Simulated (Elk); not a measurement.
## Collinear magnetic orders of ScCo with Elk

Does ScCo prefer parallel or opposed moments, or none?

Calculated with Elk 11.2.3 (patched build); PBE; all-electron APW+lo, Dirac cores, scalar-relativistic bands.

### 1. The starting structure

It takes space group Pm-3m (No. 221, cubic). Conventional cell: a = 3.145 Å, b = 3.145 Å, c = 3.145 Å, α = 90.00°, β = 90.00°, γ = 90.00°. Nearest to Sc lie 8 Co at 2.72 Å. Nearest to Co lie 8 Sc at 2.72 Å. Farther neighbours are not listed.

### 2. Run 1 (ferro +)

Parallel moments need no larger cell; this start tests for a ferromagnetic state only.

Moments are seeded by fields in the spheres (the last three columns under atoms), set against the wanted direction and reduced each loop.

Contents of elk.in:

```
tasks
  0
  33
  73

xctype
  20

rgkmax
  7.0

nempty
  12

swidth
  0.005

reducebf
  0.5

epsengy
  1e-05

maxscl
  100

lmaxi
  2

nrmtscf
  0.5

spinpol
  .true.

sppath
  './'

avec
  5.94318866195 0.00000000000 0.00000000000
  0.00000000000 5.94318866195 0.00000000000
  0.00000000000 0.00000000000 5.94318866195

atoms
  2
  'Sc.in'
  1
  0.5000000000 0.5000000000 0.5000000000   0.000000 0.000000 0.000000
  'Co.in'
  1
  0.0000000000 0.0000000000 0.0000000000   0.000000 0.000000 -0.060000

ngridk
  8 8 8

plot3d
  0 0 0
  1 0 0
  0 1 0
  0 0 1
  16 16 16
```

Started as:

```console
$ OMP_NUM_THREADS=4 elk
```

Numbers of over 12 decimals in the logs are rounded to 6 here.

Log:

```text
Warning(gndstate): core states of species 2 leak from the muffin-tin :   0.4252632246E-03

--- INFO.OUT ---
┌─────────────────────────┐
│ Elk code version 11.2.3 │
└─────────────────────────┘

All units are atomic (Hartree, Bohr, etc.)

┌─────────────────────────────────────────────────┐
│ Ground-state run starting from atomic densities │
└─────────────────────────────────────────────────┘

Lattice vectors :
   5.943188662       0.000000000       0.000000000
   0.000000000       5.943188662       0.000000000
   0.000000000       0.000000000       5.943188662

Reciprocal lattice vectors :
   1.057207783       0.000000000       0.000000000
   0.000000000       1.057207783       0.000000000
   0.000000000       0.000000000       1.057207783

Unit cell volume      :    209.9222876
Brillouin zone volume :    1.181628765

Muffin-tin inner radius fraction :   0.1000000000E-01

Nuclei treated as point charges

Species : 1 (Sc)
 parameters loaded from : Sc.in
 name : scandium
 nuclear charge    :   -21.00000000
 electronic charge :    21.00000000
 atomic mass :    81949.61073
 muffin-tin radius :    2.400000000
 number of radial points in muffin-tin :    249
 inner part over the whole radius :   0.9435146705E-02
 number on inner part of muffin-tin    :    171
 approximate nuclear radius :   0.6711386133E-04
 number of mesh points to nuclear radius :     74
 atomic positions (lattice), magnetic fields (Cartesian) :
  1 :   0.00000000  0.00000000  0.00000000    0.00000000  0.00000000  0.00000000

Species : 2 (Co)
 parameters loaded from : Co.in
 name : cobalt
 nuclear charge    :   -27.00000000
 electronic charge :    27.00000000
 atomic mass :    107428.6517
 muffin-tin radius :    2.400000000
 number of radial points in muffin-tin :    249
 inner part over the whole radius :   0.9633175861E-02
 number on inner part of muffin-tin    :    172
 approximate nuclear radius :   0.7243775530E-04
 number of mesh points to nuclear radius :     76
 atomic positions (lattice), magnetic fields (Cartesian) :
  1 :   0.50000000  0.50000000  0.50000000    0.00000000  0.00000000 -0.06000000

Total number of atoms per unit cell :    2
Total muffin-tin volume :    115.8116716
 ratio of muffin-tin to unit cell volume :   0.5516883075

Spin treatment :
 spin-polarised
 global magnetic field (Cartesian) :    0.000000000       0.000000000       0.000000000
 collinear magnetisation in z-direction

Number of Bravais lattice symmetries :   48
Number of crystal symmetries         :   48
Crystal has inversion symmetry
Real symmetric eigensolver will be used

k-point grid :      8     8     8
k-point offset :    0.000000000       0.000000000       0.000000000
k-point set is reduced with full crystal symmetry group
Total number of k-points :       35

Muffin-tin radius times maximum |G+k| :    7.000000000
 using average radius
Maximum |G+k| for APW functions       :    2.916666667
Maximum (1/2)|G+k|²                   :    4.253472222
Maximum |G| for potential and density :    12.00000000
Constant for pseudocharge density :    7
 order of it for each species :   14  14
 order of it for pair densities of each species (exact exchange by exxq0 0: 14) :   10  10
Radial integration step length :    1

G-vector grid sizes :     24    24    24
Number of G-vectors :     6043

Maximum angular momentum used for
 APW functions            :    8
 outer part of muffin-tin :    6
 inner part of muffin-tin :    2

Total nuclear charge    :   -48.00000000
Total core charge       :    22.00000000
Total valence charge    :    26.00000000
Total excess charge     :    0.000000000
Total electronic charge :    48.00000000

Effective Wigner radius, rₛ :    1.014478626

Number of empty states         :     24
Total number of valence states :     76
Total number of core states    :     22

Third-order local-orbitals added for an l without core states : T
Total number of local-orbitals :     40

Exchange-correlation functional :     20     0     0
 Perdew-Burke-Ernzerhof, Phys. Rev. Lett. 77, 3865 (1996)
 gradient requirement :    1
 generalised gradient approximation (GGA)

Smearing type :    3
 Fermi-Dirac
Smearing width :   0.5000000000E-02
Effective electronic temperature (K) :    1578.875124

Mixing type :    3
 Broyden mixing, J. Phys. A: Math. Gen. 17, L317 (1984)

Kohn-Sham potential initialised from atomic data

┌──────────────────────────────┐
│ Self-consistent loop started │
└──────────────────────────────┘

┌─────────────────┐
│ Loop number : 1 │
└─────────────────┘

Energies :
 Fermi                       :     0.170919
 sum of occupied eigenvalues :     -1253.5190498535
 electron kinetic            :      2187.9343759538
 core electron kinetic       :      1994.1708377172
 Coulomb                     :     -4246.6410246866
 Coulomb potential           :     -3301.9199511397
 nuclear-nuclear             :     -355.78825474117
 electron-nuclear            :     -4492.1075287517
 Hartree                     :      601.25475880635
 Madelung                    :     -2595.6810491167
 xc potential                :     -139.46509263820
 xc effective B-field        :    -0.33935496673088E-01
 external B-field            :      0.000000
 exchange                    :     -97.023329385173
 correlation                 :     -2.163828
 electron entropic           :    -0.43680517249897E-02
 total energy                :     -2157.8981740331
 (external B-field energy excluded from total)

Density of states at Fermi energy :    51.46445232
 (states/Hartree/unit cell)

Estimated indirect band gap :   0.1268481439E-02
 from k-point 31 to k-point 4
Estimated direct band gap   :   0.6090575069E-02
 at k-point 4

Charges :
 core                        :    22.00000000
 valence                     :    26.00000000
 interstitial                :    2.386224372
 muffin-tins (core leakage)
  species : 1 (Sc)
   atom 1                    :    18.86847456     ( -0.4689691494E-04)
  species : 2 (Co)
   atom 1                    :    26.74530107     (  0.4219670047E-03)
 total in muffin-tins        :    45.61377563
 total calculated charge     :    47.99954268
 total charge                :    48.00000000
 error                       :   0.4573239277E-03

Moments :
 interstitial                :  -0.2165452270
 muffin-tins
  species : 1 (Sc)
   atom 1                    :  -0.1893424599
  species : 2 (Co)
   atom 1                    :    1.132093630
 total in muffin-tins        :   0.9427511702
 total moment                :   0.7262059432

┌─────────────────┐
│ Loop number : 2 │
└─────────────────┘

Energies :
 Fermi                       :     0.173082
 sum of occupied eigenvalues :     -1253.4206307814
 electron kinetic            :      2188.8576546165
 core electron kinetic       :      1995.0140043916
 Coulomb                     :     -4246.2022374087
 Coulomb potential           :     -3302.4905332640
 nuclear-nuclear             :     -355.78825474117
 electron-nuclear            :     -4490.6559246925
 Hartree                     :      600.24194202500
 Madelung                    :     -2594.9569707767
 xc potential                :     -139.71730428798
 xc effective B-field        :    -0.35778603436800E-01
 external B-field            :      0.000000
 exchange                    :     -96.968970434668
 correlation                 :     -2.163593
 electron entropic           :    -0.45687327966991E-02
 total energy                :     -2156.4817146612
 (external B-field energy excluded from total)

Density of states at Fermi energy :    54.26285091
 (states/Hartree/unit cell)

Estimated indirect band gap :   0.6980156164E-03
 from k-point 33 to k-point 24
Estimated direct band gap   :   0.7539554169E-02
 at k-point 4

Charges :
 core                        :    22.00000000
 valence                     :    26.00000000
 interstitial                :    2.413710935
 muffin-tins (core leakage)
  species : 1 (Sc)
   atom 1                    :    18.89627851     ( -0.4689691827E-04)
  species : 2 (Co)
   atom 1                    :    26.69001056     (  0.4236565431E-03)
 total in muffin-tins        :    45.58628907
 total calculated charge     :    47.99953985
 total charge                :    48.00000000
 error                       :   0.4601511503E-03

Moments :
 interstitial                :  -0.2186203125
 muffin-tins
  species : 1 (Sc)
   atom 1                    :  -0.1959612047
  species : 2 (Co)
   atom 1                    :    1.170770137
 total in muffin-tins        :   0.9748089322
 total moment                :   0.7561886197

RMS change in Kohn-Sham potential (target) :    3.693037992     (  0.1000000000E-05)
Absolute change in total energy (target)   :    1.416459372     (  0.1000000000E-04)

[... loops 3 to 24 left out ...]

┌──────────────────┐
│ Loop number : 25 │
└──────────────────┘

Energies :
 Fermi                       :     0.262298
 sum of occupied eigenvalues :     -1249.5120926035
 electron kinetic            :      2184.9116529438
 core electron kinetic       :      1994.0842582697
 Coulomb                     :     -4243.8233997272
 Coulomb potential           :     -3306.2462529048
 nuclear-nuclear             :     -355.78825474117
 electron-nuclear            :     -4482.1939252614
 Hartree                     :      594.15878027539
 Madelung                    :     -2590.7002732748
 xc potential                :     -128.17077939653
 xc effective B-field        :    -0.67089303723194E-02
 external B-field            :      0.000000
 exchange                    :     -96.648665057310
 correlation                 :     -2.163712
 electron entropic           :    -0.26897000017933E-02
 total energy                :     -2157.7268130712
 (external B-field energy excluded from total)

Density of states at Fermi energy :    30.41031289
 (states/Hartree/unit cell)

Estimated indirect band gap :   0.8094110795E-03
 from k-point 31 to k-point 19
Estimated direct band gap   :   0.4704085265E-02
 at k-point 31

Charges :
 core                        :    22.00000000
 valence                     :    26.00000000
 interstitial                :    2.545554719
 muffin-tins (core leakage)
  species : 1 (Sc)
   atom 1                    :    19.23798986     ( -0.4689699462E-04)
  species : 2 (Co)
   atom 1                    :    26.21645543     (  0.4252629924E-03)
 total in muffin-tins        :    45.45444528
 total calculated charge     :    47.99951070
 total charge                :    48.00000000
 error                       :   0.4892988071E-03

Moments :
 interstitial                :  -0.1047932790
 muffin-tins
  species : 1 (Sc)
   atom 1                    :  -0.1085340723
  species : 2 (Co)
   atom 1                    :   0.4441716183
 total in muffin-tins        :   0.3356375460
 total moment                :   0.2308442669

RMS change in Kohn-Sham potential (target) :   0.9378592839E-06 (  0.1000000000E-05)
Absolute change in total energy (target)   :   0.3662227755E-05 (  0.1000000000E-04)

Convergence targets achieved

┌──────────────────┐
│ Loop number : 26 │
└──────────────────┘

Energies :
 Fermi                       :     0.262295
 sum of occupied eigenvalues :     -1249.5120755823
 electron kinetic            :      2184.9116708891
 core electron kinetic       :      1994.0842619420
 Coulomb                     :     -4243.8234091388
 Coulomb potential           :     -3306.2462501163
 nuclear-nuclear             :     -355.78825474117
 electron-nuclear            :     -4482.1939433858
 Hartree                     :      594.15878898816
 Madelung                    :     -2590.7002840807
 xc potential                :     -128.17077291410
 xc effective B-field        :    -0.67202239533567E-02
 external B-field            :      0.000000
 exchange                    :     -96.648671854638
 correlation                 :     -2.163711
 electron entropic           :    -0.26895155512766E-02
 total energy                :     -2157.7268104874
 (external B-field energy excluded from total)

Density of states at Fermi energy :    30.40617637
 (states/Hartree/unit cell)

Estimated indirect band gap :   0.7973329331E-03
 from k-point 31 to k-point 19
Estimated direct band gap   :   0.4693668818E-02
 at k-point 31

Charges :
 core                        :    22.00000000
 valence                     :    26.00000000
 interstitial                :    2.545552405
 muffin-tins (core leakage)
  species : 1 (Sc)
   atom 1                    :    19.23799331     ( -0.4689700312E-04)
  species : 2 (Co)
   atom 1                    :    26.21645428     (  0.4252632246E-03)
 total in muffin-tins        :    45.45444759
 total calculated charge     :    47.99951071
 total charge                :    48.00000000
 error                       :   0.4892941846E-03

Moments :
 interstitial                :  -0.1049076479
 muffin-tins
  species : 1 (Sc)
   atom 1                    :  -0.1086531749
  species : 2 (Co)
   atom 1                    :   0.4445408092
 total in muffin-tins        :   0.3358876344
 total moment                :   0.2309799864

┌──────────────────────────────┐
│ Self-consistent loop stopped │
└──────────────────────────────┘

Warning : core states of species 2 leak from the muffin-tin :   0.4252632246E-03

Wrote STATE.OUT
```

Elapsed: 22 s, on 4 threads of Arm Neoverse N1, shared host; peak memory 0.08 GiB; 78 s of CPU time.

This step gave:

```yaml
density_of_states_at_the_fermi_level: 1.117 states/eV/cell
moment_between_the_spheres: -0.1049 μB
magnetization: 0.2310 μB
final_state: ferromagnetic
largest_moment: 0.4445 μB
```

After 26 cycles the largest moment stands at 0.445 μB.

(Part 1 of 2 ends here.)

[Logs and program files are shortened in this print: banners, set-up blocks, solver, clock and traceback lines can be left out without a mark of their own.]

[Logs are printed without paths, hosts, clocks, repeated set-up lines and the standing remarks that a program may print on its own settings, such as how far it seeks lower states.]

[Hosts, paths, dates, database ids (printed as entryN), source tags and the programs' standing remarks are cut or masked in the printed files.]

[Where a cell is said to come from a database of computed structures, the database is the Materials Project.]
